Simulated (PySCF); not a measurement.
BeH4OSeSi, SMILES [SeH][Be][O][SiH3].

Geometry: PBE0-D3(BJ)/def2-SVP. The structure was generated by enumeration; whether it is a known compound was not checked. The values are those of a single conformer.

Level of theory: TDA-PBE/def2-SVPD run with PySCF.

Vertical excitations. Gas-phase values at a fixed geometry.

Computed excitation energies, oscillator strengths and character:
| state | energy (eV) | λ (nm) | f | main pairs |
|---|---|---|---|---|
| S1 | 4.79 | 259 | 0.031 | HOMO→LUMO 98 % |
| S2 | 5.05 | 246 | 0.003 | HOMO→LUMO+1 98 % |
| S3 | 5.68 | 218 | 0.025 | HOMO→LUMO+2 99 % |
| S4 | 6.16 | 201 | 0.079 | HOMO→LUMO+3 81 % |
| S5 | 6.20 | 200 | 0.001 | HOMO→LUMO+4 99 % |
| S6 | 6.33 | 196 | 0.019 | HOMO→LUMO+5 77 %, HOMO−2→LUMO 20 % |
| S7 | 6.34 | 196 | 0.002 | HOMO−1→LUMO 92 % |
| S8 | 6.35 | 195 | 0.017 | HOMO−2→LUMO 77 %, HOMO→LUMO+5 17 % |
| S9 | 6.62 | 187 | 0.066 | HOMO−3→LUMO 81 % |
| S10 | 6.64 | 187 | 0.000 | HOMO→LUMO+6 86 % |
| T1 | 4.51 | 275 | 0 | HOMO→LUMO 97 % |
| T2 | 4.84 | 256 | 0 | HOMO→LUMO+1 97 % |
| T3 | 5.39 | 230 | 0 | HOMO→LUMO+3 97 % |
| T4 | 5.51 | 225 | 0 | HOMO→LUMO+2 98 % |
Triplets are in the Tamm–Dancoff approximation.
